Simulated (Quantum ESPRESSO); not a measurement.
## Quadrupole interaction in BaSr$_{3}$O$_{4}$ (changed cell)

```yaml
crystal:
  lattice:
    - [5.31518, 0.00000, 0.00000]
    - [0.00000, 5.31518, 0.00000]
    - [0.00000, 0.00000, 5.31518]
  atoms:
    - { symbol: Ba, position: [0.50000, 0.00000, 0.00000] }
    - { symbol: O, position: [0.00000, 0.00000, 0.00000] }
    - { symbol: Sr, position: [0.50000, 0.50000, 0.50000] }
    - { symbol: O, position: [0.00000, 0.50000, 0.50000] }
    - { symbol: Sr, position: [0.00000, 0.00000, 0.50000] }
    - { symbol: O, position: [0.50000, 0.00000, 0.50000] }
    - { symbol: Sr, position: [0.00000, 0.50000, 0.00000] }
    - { symbol: O, position: [0.50000, 0.50000, 0.00000] }
```
The cell was made here from a computed Materials Project entry: one of 4 Sr replaced by Ba, cell and atoms relaxed (PBE without dispersion, pw.x of a modified build of Quantum ESPRESSO, symmetry kept). The parent is SrO in Fm-3m. The swapped cell is a model, not a known phase. Stability against distortions was not tested.

Principal values are ordered |Vxx| ≤ |Vyy| ≤ |Vzz|, η = (Vxx − Vyy)/Vzz, and C_Q = eQVzz/h is given by its size. Cores are frozen. Against all-electron runs on small test molecules, this scheme's |Vzz| missed by −2 to +6 % on O. The structure is static (0 K, no zero-point motion).

Quadrupole moments taken as inputs (sizes, barn, from the tables of PySCF and pymatgen): ¹³⁷Ba 0.245, ¹⁷O 0.0256, ⁸⁷Sr 0.305.

Task: What do the calculations give at each independent site (field gradients by a PBE PAW density (pw.x of Quantum ESPRESSO, JTH datasets) with the all-electron reconstruction of Petrilli and co-workers, 22.5 Ha, k-mesh 5×5×5 through Γ)?

Result: 
```tsv
site	site symmetry	Vzz (a.u.)	η_Q	∣C_Q∣ (MHz)
Ba (atom 1)	m-3m	0	–	0 (¹³⁷Ba)
O1 (atoms 2, 6, 8)	4/mmm	-0.322	0.00	1.94 (¹⁷O)
Sr (atoms 3, 5, 7)	4/mmm	under 0.02	–	under 1.4 (⁸⁷Sr)
O2 (atom 4)	m-3m	0	–	0 (¹⁷O)
```
